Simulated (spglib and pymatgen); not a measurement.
Simulated powder pattern, Cu Kα, λ = 1.54184 Å (kinematic, ideal powder, no thermal factors, no anomalous dispersion; the 14 strongest lines at most, above 1 %, up to 2θ = 90°):

| 2θ (°) | I/Imax (%) |
|---|---|
| 20.08 | 16 |
| 23.23 | 20 |
| 33.09 | 32 |
| 39.01 | 100 |
| 40.82 | 36 |
| 52.06 | 5.0 |
| 53.52 | 7.2 |
| 59.10 | 12 |
| 63.08 | 31 |
| 69.43 | 23 |
| 74.32 | 3.9 |
| 79.10 | 5.1 |
| 82.63 | 10 |
| 83.80 | 12 |

**Question.** Pick the candidate that matches the pattern.
A. NdNiSnH2, P6₃/mmc (No. 194), a = b = 4.3956 Å, c = 8.4965 Å, α = β = 90.00°, γ = 120.00°
B. NdMgNi4H7, F-43m (No. 216), a = b = c = 7.6575 Å, α = β = γ = 90.00°
C. NdNiSnH, Pnma (No. 62), a = 7.2442 Å, b = 4.3850 Å, c = 8.4694 Å, α = β = γ = 90.00°

**Answer.** B, NdMgNi4H7, F-43m (No. 216), a = b = c = 7.6575 Å, α = β = γ = 90.00°

Other candidates: NdNiSnH2, DFT-relaxed, Materials Project mp-510582; NdNiSnH, DFT-relaxed, Materials Project mp-510580.

Coordinates from mp-1104718 of the Materials Project (computed, not measured). (spglib and pymatgen; tolerance 0.01 Å.)
